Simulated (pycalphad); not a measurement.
An equivalent pycalphad script:

```python
from pycalphad import Database, equilibrium, calculate, variables as v
import numpy as np
db = Database('COST507.tdb')
comps = ['AL', 'SN', 'ZN', 'VA']
phases = ['BCT_A5', 'FCC_A1', 'HCP_ZN', 'LIQUID']
eq = equilibrium(db, comps, phases, {v.X('SN'): 0.0238, v.X('ZN'): 0.0043, v.T: np.arange(1100, 349, -20), v.P: 101325, v.N: 1}, output=['HM', 'SM'])
```

All values are pycalphad results on the COST 507 light-alloy database (1999) (1 atm), not direct measurements. The database dates from 1999; later assessments differ in places, in temperatures and in the compounds included. Amounts are mole fractions of atoms.

Results at three of the temperatures:

```
T = 900.00 K, P = 101325 Pa, N = 1 mol of atoms
G = -36920 J/mol, H = 21646 J/mol, S = 65.07 J/(mol K)  (SER reference)
chemical potentials (J/mol): Al -35891, Sn -70921, Zn -81316
phase             fraction      x(Al)      x(Sn)      x(Zn)
FCC_A1              0.6124     0.9961     0.0014     0.0025
LIQUID              0.3876     0.9337     0.0592     0.0071
```

```
T = 720.00 K, P = 101325 Pa, N = 1 mol of atoms
G = -26560 J/mol, H = 11799 J/mol, S = 53.28 J/(mol K)  (SER reference)
chemical potentials (J/mol): Al -25929, Sn -46896, Zn -56637
phase             fraction      x(Al)      x(Sn)      x(Zn)
FCC_A1              0.9717     0.9951   0.000816     0.0041
LIQUID              0.0283     0.1738     0.8134     0.0128
```

```
T = 700.00 K, P = 101325 Pa, N = 1 mol of atoms
G = -25503 J/mol, H = 11187 J/mol, S = 52.41 J/(mol K)  (SER reference)
chemical potentials (J/mol): Al -24899, Sn -44943, Zn -54356
phase             fraction      x(Al)      x(Sn)      x(Zn)
FCC_A1              0.9725     0.9953   0.000676     0.0041
LIQUID              0.0275     0.1467     0.8406     0.0127
```

Changes of the phase set, refined by bisection:

| T (°C) | phases above | phases below |
|---|---|---|
| 644.5 | LIQUID | FCC_A1 + LIQUID |
| 226.3 | FCC_A1 + LIQUID | BCT_A5 + FCC_A1 + LIQUID |
| 226.1 | BCT_A5 + FCC_A1 + LIQUID | BCT_A5 + FCC_A1 |

FCC_A1 is fcc; BCT_A5 is bct (Sn).
